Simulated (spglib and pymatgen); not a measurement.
```cif
data_Cs8I24Na4Pr4
_chemical_formula_sum 'Cs8 Na4 Pr4 I24'
_space_group_name_H-M_alt 'Fm-3m'
_space_group_IT_number 225
_space_group_name_Hall '-F 4 2 3'
_cell_length_a 12.58496
_cell_length_b 12.58496
_cell_length_c 12.58496
_cell_angle_alpha 90.000
_cell_angle_beta 90.000
_cell_angle_gamma 90.000
loop_
_atom_site_label
_atom_site_type_symbol
_atom_site_symmetry_multiplicity
_atom_site_Wyckoff_symbol
_atom_site_fract_x
_atom_site_fract_y
_atom_site_fract_z
_atom_site_occupancy
Cs1 Cs 8 c 0.25000 0.25000 0.25000 1
Na1 Na 4 b 0.50000 0.50000 0.50000 1
Pr1 Pr 4 a 0.00000 0.00000 0.00000 1
I1 I 24 e 0.00000 0.00000 0.24865 1
```

Problem. With the formal charges Cs +1, Na +1, Pr +3, I -1, give the electrostatic site potentials and the Ewald energy per formula unit.

Solution. Ewald energy -60.88 eV per Cs2NaPrI6 (-5874 kJ/mol). Potentials: Cs (8c) -6.16 V, Na (4b) -10.05 V, Pr (4a) -18.28 V, I (24e) 7.42 V (zero of potential: the cell average). This is the point-charge term alone, without repulsion, polarisation or covalency.

Coordinates from mp-1112144 of the Materials Project (computed, not measured). Worked out with spglib and pymatgen to 0.01 Å.
